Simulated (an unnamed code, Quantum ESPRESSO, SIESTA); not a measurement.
## Hf2Al3Au (P1, 6 atoms in the cell) computed with different codes at matched settings

Relaxation of cell and atoms.

```xyz
6
Lattice="2.6471 1.5283 4.2439 -2.6471 1.5283 4.2439 0.0000 -3.0566 4.2439" Properties=species:S:1:pos:R:3 pbc="T T T"
Hf    -0.0532     0.0335     4.7759
Hf     0.0052    -0.0476     7.9438
Al     1.1940     0.7135     2.0760
Al    -1.2673     0.7628     2.1428
Al     0.1238    -1.5922     2.1731
Au    -0.0026     0.1299    -0.0140
```

Shared settings, as the unnamed code writes them: kpoints.mp_grid.grid = 4 4 4; scf.occupations.method = gaussian; scf.occupations.width = 0.2 eV. Potentials and cutoffs stand in the table.

```tsv
code	model	final volume (Å³/atom)	cutoff
Quantum ESPRESSO	PBEsol, GBRV 1.5 ultrasoft (PBESOL) pseudopotentials	16.99	40 Ry
unnamed code	PBEsol, PAW files made with PBE	17.04	420 eV
SIESTA	GGA PBEsol, numerical atomic orbitals TZP, PseudoDojo PBEsol standard norm-conserving potentials (rewritten from UPF to PSML)	17.00	grid 350 Ry
```

On the unnamed code's run: spin-orbit coupling is off.

The spread over the programs that give each value: final volume within 0.05 Å³/atom.

SIESTA uses small atom-centred bases, whose incompleteness enters pressures, forces and empty levels differently from a plane-wave cutoff. The programs treat the finite-basis stress differently while the cell relaxes: the unnamed code adds an estimate of it.

The starting cell comes from a database of computed structures (which also holds hypothetical and non-ambient phases and stackings), without a prior relaxation at this level. Its atoms were displaced at random from the sites of space group no. 166.

Keys are those of the unnamed code.
